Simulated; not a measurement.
# Rb3N (built on the sites of a database entry of Na3N): the cell at rest

Wanted: the relaxed cell of Rb3N (built on the sites of a database entry of Na3N).

Calculated with an electronic-structure code; DFT r2SCAN, scalar-relativistic, plane waves, PAW.

Report form: the programs' logs are mostly left out.

The structure was built from a prototype and need not be the compound's stable phase.

**1. The structure**

The structure is cubic, space group Fm-3m (No. 225). The conventional cell has a = 7.853 Å, b = 7.853 Å, c = 7.853 Å, α = 90.00°, β = 90.00°, γ = 90.00°. Nearest to Rb lie 8 Rb at 3.40 Å. Nearest to Rb lie 4 N at 3.40 Å and 4 Rb at 3.40 Å. Nearest to N lie 8 Rb at 3.40 Å. Farther neighbours and most contacts between anions are not listed.

**2. A coarse first look**

A quick single point on a coarse mesh tells whether the cell has a gap and how far it is from rest, which sets the k mesh and smearing that follow.

input.yaml

```yaml
crystal:
  lattice:
    - [0.0, 3.92644, 3.92644]
    - [3.92644, 0.0, 3.92644]
    - [3.92644, 3.92644, 0.0]
  atoms:
    - { symbol: Rb, position: [0.5, 0.5, 0.5] }
    - { symbol: Rb, position: [0.75, 0.75, 0.75] }
    - { symbol: Rb, position: [0.25, 0.25, 0.25] }
    - { symbol: "N", position: [0.0, 0.0, 0.0] }
kpoints:
  mp_grid: { grid: [4, 4, 4] }
hamiltonian:
  xc: r2scan
scf:
  occupations: { method: gaussian, width: 0.1 }
output:
  forces: true
  stress: true
  eigenvalues: true
```

On the command line:

```sh
> dft run input.yaml --threads 8 --pin off --max-ram 14336MiB --backend cpu --events-out ev --progress --plain --runs-dir out
```

Elapsed: 0.84 s, on 8 threads of Arm Neoverse V2, shared host; peak memory 0.71 GiB.

This step gave:

| Item | Value |
| --- | --- |
| pressure | -1.206 GPa |
| volume per atom | 30.27 Å³ |
| gap on the k-mesh | 0 eV |

The coarse mesh shows no gap and a pressure of -1.2 GPa.

**3. Bringing the structure to rest, k-mesh 10×10×10, smearing width 0.1 eV**

Harmonic phonons are second derivatives at a point where the forces vanish, and they are wanted at zero stress, so atoms and cell are relaxed first.

input.yaml, as its differences from that of step 2:

```diff
@@ -11,3 +11,3 @@
 kpoints:
-  mp_grid: { grid: [4, 4, 4] }
+  mp_grid: { grid: [10, 10, 10] }
 hamiltonian:
@@ -20 +20,6 @@
   eigenvalues: true
+relax:
+  adjacent_minimum: "off"
+  f_tol: 0.005
+  max_steps: 80
+  cell: { stress_tol: 0.05 }
```

The job ended after 9 s (8 threads; peak memory 0.9 GiB; 65 s of CPU time).

The steps of the relaxation:

| step | energy less that of the first step (eV) | largest force component (eV/Å) | pressure (GPa) | volume (Å³) |
| --- | --- | --- | --- | --- |
| 1 | 0.0000 | 0.0000 | -1.26 | 121.07 |
| 2 | -0.0336 | 0.0000 | -0.76 | 115.93 |
| 3 | -0.0478 | 0.0000 | 0.23 | 108.98 |
| 4 | -0.0484 | 0.0000 | -0.03 | 110.51 |
| 5* | -0.0466 | 0.0000 | -0.03 | 110.51 |

Relaxation steps marked * repeat the geometry before them on a plane-wave basis chosen anew for their cell, so energy and pressure can jump there.

Forces are held to the 48 operations that the run works with; a distortion that breaks them can't arise in this run.

| conventional cell, symmetrised | before | after | change |
| --- | --- | --- | --- |
| a (Å) | 7.853 | 7.618 | -3.0 % |
| b (Å) | 7.853 | 7.618 | -3.0 % |
| c (Å) | 7.853 | 7.618 | -3.0 % |
| volume (Å³/atom) | 30.27 | 27.63 | -8.7 % |

Final coordinates:

```xyz
4
Lattice="0.0000 3.8088 3.8088 3.8088 0.0000 3.8088 3.8088 3.8088 0.0000" Properties=species:S:1:pos:R:3 pbc="T T T"
Rb    3.8088    3.8088    3.8088
Rb    5.7132    5.7132    5.7132
Rb    1.9044    1.9044    1.9044
N     0.0000    0.0000    0.0000
```

Numbers from this step:

- pressure: -0.02690 GPa
- volume per atom: 27.63 Å³
- gap on the k-mesh: 0.4450 eV
- direct gap on mesh: 0.8062 eV

In this step the volume went from 30.27 to 27.63 Å³/atom.

**4. Bringing the structure to rest, k-mesh 8×8×8, smearing width 0.02 eV**

The relaxation is repeated from its end, on the mesh and smearing that suit the cell and gap now reached.

input.yaml

```yaml
crystal:
  lattice:
    - [0.0, 3.8087868262, 3.8087868262]
    - [3.8087868262, 0.0, 3.8087868262]
    - [3.8087868262, 3.8087868262, 0.0]
  atoms:
    - { symbol: Rb, position: [0.5, 0.5, 0.5] }
    - { symbol: Rb, position: [0.75, 0.75, 0.75] }
    - { symbol: Rb, position: [0.25, 0.25, 0.25] }
    - { symbol: "N", position: [0.0, 0.0, 0.0] }
kpoints:
  mp_grid: { grid: [8, 8, 8] }
hamiltonian:
  xc: r2scan
scf:
  occupations: { method: gaussian, width: 0.02 }
output:
  forces: true
  stress: true
  eigenvalues: true
  write_density: true
  write_potential: true
  elf: true
  volumetric_format: npy
relax:
  adjacent_minimum: "off"
  f_tol: 0.005
  max_steps: 80
  cell: { stress_tol: 0.05 }
```

It took 2.9 s on 8 threads; peak memory 0.73 GiB.

Little changed from the start: no atom moved by 0.005 Å and no cell edge by 0.1 %.

Numbers from this step:

```yaml
pressure: -0.02754 GPa
gap_on_the_k_mesh: 0.4449 eV
direct_gap_on_mesh: 0.8061 eV
```

Electrostatic potential energy in the ac plane of the conventional cell at fractional y = 0.000, with atoms of Rb and N within 0.2 Å of it. With pseudopotentials it is smooth inside the atoms' cores, unlike the true potential.

Ten even steps from '0' (-81 eV) to '9' (13 eV), each cell a mean:
```
369999986100489999984
799999988524789999998
999999998878899999999
999999999999999999999
999999999999999999999
999999999999999999999
999999999999999999999
788999999999999999988
358899999978999999874
016899999634899999840
006899999523799999720
037899999756999999851
678999999999999999886
889999999999999999988
999999999999999999999
999999999999999999999
999999999999999999999
999999999888899999999
999999998766889999999
579999987301589999996
259999986000379999973
```
Columns run along a (7.6 Å; values clipped at the 3rd and 97th percentile), rows up along c (7.6 Å), edges of the conventional cell, whose origin can differ from the input's. Atoms in or near the plane, at fractional coordinates: Rb at (0.50, 0.00), Rb at (0.00, 0.50), N at (0.00, 0.00), N at (0.50, 0.50).

Valence density in the ac plane of the conventional cell at fractional y = 0.000, with atoms of Rb and N within 0.2 Å of it. It is the smooth field of the valence electrons, not physical close to the nuclei.

Values in e/Å³, 11 rows by 16 columns, each cell a mean:
```
2.2 0.9 0.2 0.1 0.0 0.2 0.9 1.8 1.8 1.3 0.3 0.1 0.1 0.1 0.5 1.8
0.3 0.2 0.1 0.0 0.0 0.0 0.2 0.4 0.5 0.2 0.1 0.0 0.0 0.1 0.1 0.2
0.1 0.0 0.0 0.0 0.0 0.0 0.0 0.1 0.1 0.0 0.0 0.0 0.0 0.0 0.0 0.1
0.2 0.1 0.0 0.0 0.0 0.1 0.1 0.1 0.2 0.1 0.1 0.0 0.0 0.0 0.1 0.2
1.6 1.0 0.2 0.1 0.1 0.1 0.4 1.2 1.5 0.6 0.2 0.1 0.0 0.1 0.7 1.5
1.6 1.7 0.4 0.1 0.1 0.2 0.7 2.6 3.1 1.3 0.3 0.1 0.1 0.2 1.2 1.9
1.3 0.7 0.2 0.0 0.0 0.1 0.3 0.7 0.9 0.4 0.1 0.1 0.0 0.1 0.4 1.1
0.1 0.1 0.0 0.0 0.0 0.0 0.1 0.1 0.1 0.1 0.1 0.0 0.0 0.0 0.1 0.1
0.1 0.1 0.0 0.0 0.0 0.0 0.0 0.1 0.1 0.1 0.0 0.0 0.0 0.0 0.1 0.1
0.5 0.2 0.1 0.0 0.0 0.1 0.3 0.7 0.8 0.4 0.1 0.0 0.0 0.1 0.2 0.4
2.7 1.1 0.2 0.1 0.1 0.2 1.1 1.9 1.7 1.5 0.4 0.1 0.1 0.1 0.6 2.3
```
Columns run along a (7.6 Å), rows up along c (7.6 Å), edges of the conventional cell, whose origin can differ from the input's. Atoms in or near the plane, at fractional coordinates: Rb at (0.50, 0.00), Rb at (0.00, 0.50), N at (0.00, 0.00), N at (0.50, 0.50).

ELF in the ac plane of the conventional cell at fractional y = 0.000, with atoms of Rb and N within 0.2 Å of it. It is the smooth field of the valence electrons, not physical close to the nuclei.

Ten even steps from '_' (0.02) to '@' (0.85), each cell a mean:
```
++@@@@##++....**@@%%--**@@%%::__--**%%@@##
@@@@%%**==..__==%%@@@@@@@@**..__::++##@@@@
%%%%**==::____..++%%@@%%**::____..--++##%%
****==::________..::----..________..--++**
----..______________________________..::--
________________..------::..______________
--::__________::==******++--..________..::
@@##==..____::==**%%%%%%##++--..____::**%%
@@@@%%--__..==**%%@@@@@@%%##++::__..**@@@@
==%%@@**....++##@@@@++##@@%%**--__--%%@@**
..##@@**....++##@@%%--++@@%%**--__--@@@@--
##@@@@++__..==##%%@@%%@@@@%%**--__::%%@@%%
@@@@##::____--++##%%@@@@%%**==..__..++%%@@
**++::______..--++######**==::______..==**
..____________..--==++++==::____________..
....______________........____________....
++==--..____________....____________::==++
####++--..______::++****--..______::==**##
@@%%##++--____::##@@@@@@%%==____..==**%%@@
%%@@%%##==..__++@@@@##%%@@##::__--**%%@@@@
--%%@@##++....**@@##..==@@@@--__--**%%@@++
```
Columns run along a (7.6 Å), rows up along c (7.6 Å), edges of the conventional cell, whose origin can differ from the input's. Atoms in or near the plane, at fractional coordinates: Rb at (0.50, 0.00), Rb at (0.00, 0.50), N at (0.00, 0.00), N at (0.50, 0.50).

In this step the volume went from 27.63 to 27.63 Å³/atom.

**5. Tight relaxation**

Phonons need a cell at rest on their own settings, so the relaxation is repeated with tight tolerances on forces and stress on the k mesh and occupations of the first response run.

input.yaml, the sections that differ from step 4:

```yaml
scf:
  occupations: { method: fixed }
output:
  forces: true
  stress: true
  eigenvalues: true
relax:
  adjacent_minimum: "off"
  f_tol: 0.001
  max_steps: 60
  cell: { stress_tol: 0.01 }
# crystal, kpoints, hamiltonian: as in step 4
```

Run time: 4.9 s. Hardware: 8 threads; peak memory 0.74 GiB; 34 s of CPU time.

Little changed from the start: no atom moved by 0.005 Å and no cell edge by 0.1 %.

This step gave:

- pressure: 4.80e-5 GPa
- gap on the k-mesh: 0.4524 eV
- volume per atom: 27.58 Å³
- direct gap on mesh: 0.8148 eV

The forces vanish by symmetry and the pressure is 0.000 GPa, within the tolerances set. The cell now holds 27.58 Å³/atom.

**6. What came out**

```
space group after relaxation (within 0.01 Å) : Fm-3m
lattice constant a                           : 7.614 Å
lattice constant b                           : 7.614 Å
lattice constant c                           : 7.614 Å
volume per atom                              : 27.6 Å³
gap on the k-mesh                            : 0.452 eV
```

The forces vanish by symmetry and the pressure is 0.000 GPa, within the tolerances set. The cell now holds 27.58 Å³/atom. The relaxation keeps the symmetry of its start, so it says nothing on stability against lower symmetry. The starting cell was built on a prototype and not taken from a measurement, so the phase need not exist.

[Logs are printed without paths, hosts, clocks, repeated set-up lines and the standing remarks that a program may print on its own settings, such as how far it seeks lower states.]

[Hosts, paths, dates, database ids (printed as entryN), source tags and the programs' standing remarks are cut or masked in the printed files.]
